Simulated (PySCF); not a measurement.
Gas-phase reaction: 2 SiCl3 + 2 SiF4 → 3 SiCl2F2 + SiF2

Method: PySCF energies plus ideal-gas RRHO corrections (1 bar). † marks an energy on the PBE0/def2-TZVP geometry and frequencies; other levels use their own. Open shells (unrestricted): SiCl3 (multiplicity 2); the rest are closed-shell singlets.

```tsv
level	ΔH°(298 K), kJ
PBE/def2-TZVP†	___
PBE0/def2-SVP†	-148
PBE0/def2-TZVP	-133
r2SCAN/def2-TZVP†	-117
ωB97M-V/def2-TZVP†	___
```

Question: Complete the blanks.

Answer: 
- PBE/def2-TZVP†, ΔH°(298 K), kJ: -140
- ωB97M-V/def2-TZVP†, ΔH°(298 K), kJ: -190
